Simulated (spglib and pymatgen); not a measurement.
This cell was written in a non-standard basis with a shifted origin.

```cif
data_BiCe5Sb4
_chemical_formula_sum 'Bi1 Ce5 Sb4'
_space_group_name_H-M_alt 'P 1'
_space_group_IT_number 1
_cell_length_a 18.67019
_cell_length_b 19.21272
_cell_length_c 18.67018
_cell_angle_alpha 166.352
_cell_angle_beta 166.053
_cell_angle_gamma 23.870
loop_
_space_group_symop_operation_xyz
  'x, y, z'
loop_
_atom_site_label
_atom_site_type_symbol
_atom_site_fract_x
_atom_site_fract_y
_atom_site_fract_z
_atom_site_occupancy
Bi1 Bi 0.57503 0.30209 0.09926 1
Ce1 Ce 0.77577 0.40246 0.09926 1
Ce2 Ce 0.57503 0.80209 0.09926 1
Ce3 Ce 0.37429 0.20173 0.09926 1
Ce4 Ce 0.97878 0.00397 0.09926 1
Ce5 Ce 0.17128 0.60022 0.09926 1
Sb1 Sb 0.37597 0.70256 0.09926 1
Sb2 Sb 0.77409 0.90163 0.09926 1
Sb3 Sb 0.17513 0.10215 0.09926 1
Sb4 Sb 0.97493 0.50204 0.09926 1
```

Problem. Find the space group, the conventional cell and the occupied Wyckoff positions.

Solution. Trigonal, point group -3m, Pearson symbol hR10; the primitive cell holds 10 atoms. Sites, in one of the equivalent choices of origin:

Space group R-3m, hexagonal axes (No. 166); a = b = 4.534 Å, c = 55.457 Å, α = β = 90.00°, γ = 120.00°

| atom | site | symmetry | x | y | z |
|---|---|---|---|---|---|
| Ce | 6c | 3m | 0.0000 | 0.0000 | 0.2981 |
| Ce | 3b | -3m | 0.0000 | 0.0000 | 0.5000 |
| Ce | 6c | 3m | 0.0000 | 0.0000 | 0.1004 |
| Sb | 6c | 3m | 0.0000 | 0.0000 | 0.4005 |
| Sb | 6c | 3m | 0.0000 | 0.0000 | 0.1999 |
| Bi | 3a | -3m | 0.0000 | 0.0000 | 0.0000 |

Structure: Materials Project mp-1226853, relaxed with DFT. By spglib and pymatgen, symprec 0.01 Å.
